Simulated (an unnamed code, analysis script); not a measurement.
# YCo5: how near to magnetism, part 2 of 2

Aim: the energy of YCo5 as its total moment is fixed at a series of values, and its answer to a field.

unnamed code; PBE, PAW set soft_1.

So far. Step 4 (Without spin): The free collinear run lies 818 meV below it. Step 6 (Total moment fixed at 1.035 μB): The energy is -64.1 meV from the state without spin, and the largest site carries 0.823 μB, while atom no. 4 (Co) stands against the total with -0.18 μB.

### 7. Total moment fixed at 2.069 μB

Level of this step: unnamed-code DFT, collinear, total moment fixed by two Fermi levels; PBE, PAW set soft_1; PAW set soft_1 (unnamed code).

input.yaml reads:

```yaml
crystal:
  lattice:
    - [4.942, 0.0, 0.0]
    - [-2.471, 4.2798975455, 0.0]
    - [0.0, 0.0, 3.976]
  atoms:
    - { symbol: "Y", position: [0.0, 0.0, 0.0] }
    - { symbol: Co, position: [0.3333333333, 0.6666666667, 0.0], spin: 0.4138 }
    - { symbol: Co, position: [0.6666666667, 0.3333333333, 0.0], spin: 0.4138 }
    - { symbol: Co, position: [0.5, 0.0, 0.5], spin: 0.4138 }
    - { symbol: Co, position: [0.5, 0.5, 0.5], spin: 0.4138 }
    - { symbol: Co, position: [0.0, 0.5, 0.5], spin: 0.4138 }
magnetization:
  spin_polarized: true
  initial_magnetization: 2.069
  spin_locking: { lock_magnetization: hard }
kpoints:
  mp_grid: { grid: [9, 9, 10] }
hamiltonian:
  xc: pbe
  pseudopotentials: { kind: paw, paw: { folder: soft_1 } }
scf:
  occupations: { method: fermi_dirac, width: 0.05 }
  max_iter: 120
  convergence: { dr2_threshold: 1.0e-08 }
  lower_state_search: "off"
basis:
  ecutwfc: 420.0
```

Started as:

```
$ dft run input.yaml --threads 1 --pin off --max-ram 2560MiB --backend cpu --events-out ev --progress --plain --runs-dir out
```

Numbers of over 12 decimals in the logs are rounded to 6 here.

What it wrote:

```text
[...]
Crystal: 6 atoms, lattice volume = 84.097 Å³
Basis set: ecut = 420 eV, 1675 PW (Γ)
Bands: 59, of which v1, the nominal top of the filled ones, is band 48 counted from 1 (47 counted from 0)
Symmetry: 24 space group operations
[...]
k-points: 72 of 810
[...]
Starting moments: Σ|m| = 2.069 μB on 5 of 6 sites
[...]
Per-site moments (μB) at R_I (Å): [(-0.058880, 1.176972), (0.889603, 1.009355), (0.889603, 1.009355), (0.180903, 1.009355), (0.180903, 1.009355), (0.180903, 1.009355)]
Free energy (F): -29479.480466 eV
[...]
Internal energy: -29479.362703 eV  (E = F + TS)
E sigma→0 (E₀):  -29479.421584 eV
Entropy (-TS):   -0.117763 eV (-19.627 meV/atom)
Fermi energy:    15.358174 (↑ 15.261124, ↓ 15.455223) eV
[...]
[key lines of the parts left out:]
SCF converged after 21 iterations
Magnetization: 2.0690 μB (49.0345 up, 46.9655 down)
```

It took 2.7 min on 1 thread of Intel Xeon at 2.50GHz (Skylake/Cascade Lake), shared host; peak memory 0.69 GiB.

The energy is -148 meV from the state without spin, and the largest site carries 0.890 μB.

### 8. Total moment fixed at 5.173 μB

input.yaml, the sections that differ from step 7:

```yaml
crystal:
  lattice:
    - [4.942, 0.0, 0.0]
    - [-2.471, 4.2798975455, 0.0]
    - [0.0, 0.0, 3.976]
  atoms:
    - { symbol: "Y", position: [0.0, 0.0, 0.0] }
    - { symbol: Co, position: [0.3333333333, 0.6666666667, 0.0], spin: 1.0346 }
    - { symbol: Co, position: [0.6666666667, 0.3333333333, 0.0], spin: 1.0346 }
    - { symbol: Co, position: [0.5, 0.0, 0.5], spin: 1.0346 }
    - { symbol: Co, position: [0.5, 0.5, 0.5], spin: 1.0346 }
    - { symbol: Co, position: [0.0, 0.5, 0.5], spin: 1.0346 }
magnetization:
  spin_polarized: true
  initial_magnetization: 5.173
  spin_locking: { lock_magnetization: hard }
# kpoints, hamiltonian, scf, basis: as in step 7
```

What it wrote:

```text
[...]
Crystal: 6 atoms, lattice volume = 84.097 Å³
Basis set: ecut = 420 eV, 1675 PW (Γ)
Bands: 61, of which v1, the nominal top of the filled ones, is band 48 counted from 1 (47 counted from 0)
Symmetry: 24 space group operations
[...]
k-points: 72 of 810
[...]
Starting moments: Σ|m| = 5.173 μB on 5 of 6 sites
[...]
Per-site moments (μB) at R_I (Å): [(-0.167985, 1.176972), (1.240848, 1.009355), (1.240848, 1.009355), (1.134991, 1.009355), (1.134991, 1.009355), (1.134991, 1.009355)]
Free energy (F): -29479.883298 eV
[...]
Internal energy: -29479.768868 eV  (E = F + TS)
E sigma→0 (E₀):  -29479.826083 eV
Entropy (-TS):   -0.114430 eV (-19.072 meV/atom)
Fermi energy:    15.464649 (↑ 15.303322, ↓ 15.625975) eV
[...]
[key lines of the parts left out:]
SCF converged after 19 iterations
Magnetization: 5.1730 μB (50.5865 up, 45.4135 down)
```

Elapsed: 2.5 min, on 1 thread; peak memory 0.72 GiB.

The energy is -551 meV from the state without spin, and the largest site carries 1.24 μB, while atom no. 1 (Y) stands against the total with -0.17 μB.

### 9. Total moment fixed at 9.311 μB

input.yaml, the sections that differ from step 8:

```yaml
crystal:
  lattice:
    - [4.942, 0.0, 0.0]
    - [-2.471, 4.2798975455, 0.0]
    - [0.0, 0.0, 3.976]
  atoms:
    - { symbol: "Y", position: [0.0, 0.0, 0.0] }
    - { symbol: Co, position: [0.3333333333, 0.6666666667, 0.0], spin: 1.8622 }
    - { symbol: Co, position: [0.6666666667, 0.3333333333, 0.0], spin: 1.8622 }
    - { symbol: Co, position: [0.5, 0.0, 0.5], spin: 1.8622 }
    - { symbol: Co, position: [0.5, 0.5, 0.5], spin: 1.8622 }
    - { symbol: Co, position: [0.0, 0.5, 0.5], spin: 1.8622 }
magnetization:
  spin_polarized: true
  initial_magnetization: 9.311
  spin_locking: { lock_magnetization: hard }
# kpoints, hamiltonian, scf, basis: as in step 8
```

What it wrote:

```text
[...]
Crystal: 6 atoms, lattice volume = 84.097 Å³
Basis set: ecut = 420 eV, 1675 PW (Γ)
Bands: 64, of which v1, the nominal top of the filled ones, is band 48 counted from 1 (47 counted from 0)
Symmetry: 24 space group operations
[...]
k-points: 72 of 810
[...]
Starting moments: Σ|m| = 9.311 μB on 5 of 6 sites
[...]
Per-site moments (μB) at R_I (Å): [(-0.048031, 1.176972), (1.886544, 1.009355), (1.886544, 1.009355), (1.900266, 1.009355), (1.900266, 1.009355), (1.900266, 1.009355)]
Free energy (F): -29479.651422 eV
[...]
Internal energy: -29479.577919 eV  (E = F + TS)
E sigma→0 (E₀):  -29479.614670 eV
Entropy (-TS):   -0.073503 eV (-12.250 meV/atom)
Fermi energy:    15.995707 (↑ 16.452865, ↓ 15.538549) eV
[...]
[key lines of the parts left out:]
SCF converged after 18 iterations
Magnetization: 9.3110 μB (52.6555 up, 43.3445 down)
```

Wall time 2.1 min (1 thread); peak memory 0.73 GiB.

The energy is -319 meV from the state without spin, and the largest site carries 1.90 μB.

5 more runs differ from these in the same keys alone and are tabled below.

### 10. No field, tight threshold

A field gives a second route to the same curve. A thousand tesla shift each spin by 58 meV, and the threshold is tightened so that small induced moments are resolved.

input.yaml reads:

```yaml
crystal:
  lattice:
    - [4.942, 0.0, 0.0]
    - [-2.471, 4.2798975455, 0.0]
    - [0.0, 0.0, 3.976]
  atoms:
    - { symbol: "Y", position: [0.0, 0.0, 0.0] }
    - { symbol: Co, position: [0.3333333333, 0.6666666667, 0.0], spin: 1.57 }
    - { symbol: Co, position: [0.6666666667, 0.3333333333, 0.0], spin: 1.57 }
    - { symbol: Co, position: [0.5, 0.0, 0.5], spin: 1.6 }
    - { symbol: Co, position: [0.5, 0.5, 0.5], spin: 1.6 }
    - { symbol: Co, position: [0.0, 0.5, 0.5], spin: 1.6 }
magnetization:
  spin_polarized: true
kpoints:
  mp_grid: { grid: [9, 9, 10] }
hamiltonian:
  xc: pbe
  pseudopotentials: { kind: paw, paw: { folder: soft_1 } }
scf:
  occupations: { method: fermi_dirac, width: 0.05 }
  max_iter: 120
  convergence: { dr2_threshold: 1.0e-10 }
  lower_state_search: "off"
basis:
  ecutwfc: 420.0
```

What it wrote:

```text
[...]
Crystal: 6 atoms, lattice volume = 84.097 Å³
Basis set: ecut = 420 eV, 1675 PW (Γ)
Bands: 63, of which v1, the nominal top of the filled ones, is band 48 counted from 1 (47 counted from 0)
Symmetry: 24 space group operations
[...]
k-points: 72 of 810
[...]
Starting moments: Σ|m| = 7.94 μB on 5 of 6 sites
[...]
Per-site moments (μB) at R_I (Å): [(-0.186313, 1.176972), (1.567285, 1.009355), (1.567285, 1.009355), (1.596965, 1.009355), (1.596965, 1.009355), (1.596965, 1.009355)]
Free energy (F): -29480.150454 eV
[...]
Internal energy: -29480.068102 eV  (E = F + TS)
E sigma→0 (E₀):  -29480.109278 eV
Entropy (-TS):   -0.082352 eV (-13.725 meV/atom)
Fermi energy:    15.676505 eV
[...]
[key lines of the parts left out:]
SCF converged after 28 iterations
Magnetization: 7.1624 μB (51.5812 up, 44.4188 down)
```

It took 3.2 min on 1 thread; peak memory 0.75 GiB.

The net moment is 7.16 μB a cell.

### 11. Field of 1500 T

Changes to input.yaml since step 10:

```diff
@@ -14,2 +14,3 @@
   spin_polarized: true
+  magnetic_field: 1500.0
 kpoints:
```

What it wrote:

```text
[...]
Crystal: 6 atoms, lattice volume = 84.097 Å³
Basis set: ecut = 420 eV, 1675 PW (Γ)
Bands: 63, of which v1, the nominal top of the filled ones, is band 48 counted from 1 (47 counted from 0)
Symmetry: 24 space group operations
[...]
k-points: 72 of 810
[...]
Starting moments: Σ|m| = 7.94 μB on 5 of 6 sites
[...]
Per-site moments (μB) at R_I (Å): [(-0.165204, 1.176972), (1.636984, 1.009355), (1.636984, 1.009355), (1.672559, 1.009355), (1.672559, 1.009355), (1.672559, 1.009355)]
Free energy (F): -29480.792374 eV
[...]
Internal energy: -29480.711796 eV  (E = F + TS)
E sigma→0 (E₀):  -29480.752085 eV
Entropy (-TS):   -0.080578 eV (-13.430 meV/atom)
Fermi energy:    15.740839 eV
[...]
[key lines of the parts left out:]
SCF converged after 26 iterations
Magnetization: 7.6306 μB (51.8153 up, 44.1847 down)
```

Wall time 2.8 min (1 thread); peak memory 0.75 GiB.

The net moment is 7.63 μB a cell.

The other 2 runs of this kind were made alike; their results stand in the table below.

### 12. A run with settings changed

A test of how the program answers to a changed input.

input.yaml reads:

```yaml
crystal:
  lattice:
    - [4.942, 0.0, 0.0]
    - [-2.471, 4.2798975455, 0.0]
    - [0.0, 0.0, 3.976]
  atoms:
    - { symbol: "Y", position: [0.0, 0.0, 0.0] }
    - { symbol: Co, position: [0.3333333333, 0.6666666667, 0.0], spin: 1.0346 }
    - { symbol: Co, position: [0.6666666667, 0.3333333333, 0.0], spin: 1.0346 }
    - { symbol: Co, position: [0.5, 0.0, 0.5], spin: 1.0346 }
    - { symbol: Co, position: [0.5, 0.5, 0.5], spin: 1.0346 }
    - { symbol: Co, position: [0.0, 0.5, 0.5], spin: 1.0346 }
magnetization:
  spin_polarized: true
  initial_magnetization: 5.173
  spin_locking: { lock_magnetization: hard }
kpoints:
  mp_grid: { grid: [9, 9, 10] }
hamiltonian:
  xc: pbe96
  pseudopotentials: { kind: paw, paw: { folder: soft_1 } }
scf:
  occupations: { method: fermi_dirac, width: 0.05 }
  max_iter: 120
  convergence: { dr2_threshold: 1.0e-08 }
  lower_state_search: "off"
basis:
  ecutwfc: 420.0
```

Started as:

```
$ dft run input.yaml --threads 2 --pin off --max-ram 5120MiB --backend cpu --events-out ev --progress --plain --runs-dir out
```

What it wrote:

```text
Error: YAML parse error: error: line 20 column 7: hamiltonian.xc: unknown variant `pbe96`, expected one of `lda`, `lda-pw`, `pw92`, `pbe`, `pbesol`, `rpbe`, `revpbe`, `blyp`, `pbe0`, `revpbe0`, `b3lyp`, `b3lyp5`, `hse06`, `wpbeh`, `hiss`, `lc_wpbe`, `cam_b3lyp`, `hf`, `r2scan`, `r2scanh`, `r2scan0`, `r2scan50`
  --> <input>:20:7
   |
18 |   mp_grid: { grid: [9, 9, 10] }
19 | hamiltonian:
20 |   xc: pbe96
   |       ^ hamiltonian.xc: unknown variant `pbe96`, expected one of `lda`, `lda-pw`, `pw92`, `pbe`, `pbesol`, `rpbe`, `revpbe`, `blyp`, `pbe0`, `revpbe0`, `b3lyp`, `b3lyp5`, `hse06`, `wpbeh`, `hiss`, `lc_wpbe`, `cam_b3lyp`, `hf`, `r2scan`, `r2scanh`, `r2scan0`, `r2scan50`
21 |   pseudopotentials: { kind: paw, paw: { folder: soft_1 } }
22 | scf:
   |
```

It took 0.1 s on 2 threads; peak memory 0.026 GiB.

The run ended with an error.

The program's message: “Error: YAML parse error: error: line 20 column 7: hamiltonian.xc: unknown variant `pbe96`, expected one of `lda`, `lda-pw`, `pw92`, `pbe`, `pbesol`, `rpbe`, `revpbe`, `blyp`, `pbe0`, `revpbe0`, `b3lyp …”

The change that led to it: hamiltonian.xc = "pbe96".

### 13. The curves

The energy less the state without spin by total moment:

```
total moment (μB/cell)  energy less the state without spin (meV/cell)
                  0.00                                              0
                  1.03                                          -64.1
                  2.07                                           -148
                  3.10                                           -262
                  4.14                                           -396
                  5.17                                           -551
                  6.21                                           -726
                  7.24                                           -818
                  8.28                                           -685
                  9.31                                           -319
```

The field that holds a moment is half the difference of the two Fermi levels over μB.

Table of field that holds the moment by total moment:

```
total moment (μB/cell)  field that holds the moment (T)
                  1.03                            -1103
                  2.07                            -1677
                  3.10                            -2089
                  4.14                            -2395
                  5.17                            -2787
                  6.21                            -2889
                  7.24                              283
                  8.28                             4484
                  9.31                             7898
```

Site moments:

```
total (μB)  Y no. 1 (μB)  Co no. 2 (μB)  Co no. 3 (μB)  Co no. 4 (μB)  Co no. 5 (μB)  Co no. 6 (μB)
     1.035       -0.0168         0.8227         0.8227         -0.179         -0.179         -0.179
     2.069       -0.0589         0.8896         0.8896         0.1809         0.1809         0.1809
     3.104       -0.0972         0.9974         0.9974         0.5072         0.5072         0.5072
     4.138       -0.1332          1.111          1.111         0.8267         0.8267         0.8267
     5.173        -0.168          1.241          1.241          1.135          1.135          1.135
     6.207       -0.1973          1.404          1.404          1.413          1.413          1.413
     7.242       -0.1833           1.58           1.58           1.61           1.61           1.61
     8.277       -0.1228           1.74           1.74           1.76           1.76           1.76
     9.311        -0.048          1.887          1.887            1.9            1.9            1.9
```

Table of total moment by field:

```
field (T)  total moment (μB/cell)
        0                    7.16
      300                    7.25
      600                    7.34
     1500                    7.63
```

The curve is far from quadratic already at the first moment, so no Stoner or Landau analysis is made.

### 14. Summary of results

* state of the free run: ferromagnetic
* net moment of the free run: 7.16 μB
* energy of the free run from the state without spin: -818 meV a cell
* lowest of the fixed moments tried: M = 7.242 μB, -818 meV
* dM/dB between 0 and 300 T: 0.281 μB a cell per 1000 T

**Reading.** At this level the system is magnetic: the free run keeps 1.60 μB on the largest site. No other order was typed. Among the fixed moments, E(M) falls 818 meV below the state without spin and is lowest near 7.242 μB on this grid. The field acts on spins alone. The 13 fixed-moment and field runs took 34 min of wall time, added up. Energies are free energies at a smearing of 0.05 eV, and with partly filled levels differences shift, at times strongly, as the smearing goes to zero. In doubt: the program's search for lower states was switched off, so a lower magnetic state than those reached may exist.

[Logs and program files are shortened in this print: banners, set-up blocks, solver, clock and traceback lines can be left out without a mark of their own.]

[Logs are printed without paths, hosts, clocks, repeated set-up lines and the standing remarks that a program may print on its own settings, such as how far it seeks lower states.]

[Hosts, paths, dates, database ids (printed as entryN), source tags and the programs' standing remarks are cut or masked in the printed files.]
